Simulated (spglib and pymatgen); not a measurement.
Total pair distribution g(r) of the ideal crystal, all pairs weighted alike, broadened by a Gaussian of σ = 0.08 Å:

(r (Å), g(r)): (2.5, 0.00); (2.6, 0.20); (2.7, 2.58); (2.8, 6.81); (2.9, 3.79); (3.0, 0.47); (3.1, 0.70); (3.2, 3.22); (3.3, 3.16); (3.4, 0.65); (3.5, 0.03); (3.6, 0.00); (3.7, 0.00); (3.8, 0.00); (3.9, 0.00); (4.0, 0.00); (4.1, 0.00); (4.2, 0.00); (4.3, 0.00); (4.4, 0.19); (4.5, 1.85); (4.6, 3.87); (4.7, 1.70); (4.8, 0.16); (4.9, 0.00); (5.0, 0.00); (5.1, 0.01); (5.2, 0.32); (5.3, 2.93); (5.4, 5.63); (5.5, 2.69); (5.6, 1.78); (5.7, 1.20); (5.8, 0.19); (5.9, 0.01); (6.0, 0.00)

Task: Which structure gives this pair distribution?
A) Zr2Cu, C2/m (No. 12), a = 10.6229 Å, b = 3.2620 Å, c = 8.1498 Å, α = γ = 90.00°, β = 124.17°
B) ZrCu, Pm-3m (No. 221), a = b = c = 3.2527 Å, α = β = γ = 90.00°
C) ZrS2, P-3m1 (No. 164), a = b = 3.6914 Å, c = 6.0411 Å, α = β = 90.00°, γ = 120.00°
D) ZrO2, P4₂/nmc, origin choice 1 (No. 137), a = b = 3.6002 Å, c = 5.2252 Å, α = β = γ = 90.00°

Result: B, ZrCu, Pm-3m (No. 221), a = b = c = 3.2527 Å, α = β = γ = 90.00°

Other candidates: ZrS2, DFT-relaxed, Materials Project mp-1186; ZrO2, DFT-relaxed, Materials Project mp-2574; Zr2Cu, DFT-relaxed, Materials Project mp-1077372.

Coordinates from mp-2210 of the Materials Project (computed, not measured). (spglib and pymatgen; tolerance 0.01 Å.)
